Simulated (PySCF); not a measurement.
Gas-phase reaction: 4 BF + B₂O₃ ⇌ 3 B₂O + 4 F

Method: PySCF energies plus ideal-gas RRHO corrections (1 bar). 'Table' is the NASA 1993 thermochemical table (part measured, part estimated). After a fit of one offset per element over all species, the range-separated, M06-2X, PBE0/def2-QZVP and CCSD(T)/def2-TZVPP enthalpies, where run, lie to one side of the table for B₂O (+77 kJ/mol): a fault of the table's entry, another state or a shared error of the levels is possible; this was not checked at source. † marks an energy on the PBE0/def2-TZVP geometry and frequencies; other levels use their own. MP2 and CCSD(T) freeze the core. 6-31G* has spherical d functions here. Open shells (unrestricted): F (multiplicity 2); the rest are closed-shell singlets. Spin-orbit splitting is ignored; it lowers the true energy and changes the entropy of F. B3LYP is the form with VWN-RPA correlation. For this reaction the table lies outside the span of B3LYP, CCSD(T), M06-2X, MP2, PBE0, r2SCAN, ωB97M-V, ωB97X-V in their largest bases here; which side is off was not settled. MP2 isn't extrapolated to the basis-set limit. CCSD(T) isn't extrapolated to the basis-set limit. Strong static correlation: B₂O. The table's entry may be an old estimate for BF, B₂O₃, B₂O (not checked at source). Warning, point group unlike the PBE0 one: B₂O₃ (PBE/def2-SVP).

| level | ΔH°(298 K), kJ |
|---|---|
| table | 1905.8 |
| B3LYP/6-31G* | … |
| B3LYP/def2-TZVP† | … |
| CCSD(T)/def2-TZVPP† | 2052.6 |
| HF/def2-TZVP† | 1513.5 |
| MP2/def2-SVP† | … |
| PBE/def2-SVP | … |
| PBE0/def2-TZVP | 2091.1 |
| r2SCAN/def2-TZVP† | 2133.4 |
| LDA/def2-TZVP† | 2493.8 |
| ωB97M-V/def2-TZVP† | 2090.1 |

Question: Complete the blanks.

Answer: 
- B3LYP/6-31G*, ΔH°(298 K), kJ: 2118.8
- B3LYP/def2-TZVP†, ΔH°(298 K), kJ: 2101.1
- MP2/def2-SVP†, ΔH°(298 K), kJ: 2195.9
- PBE/def2-SVP, ΔH°(298 K), kJ: 2261.2
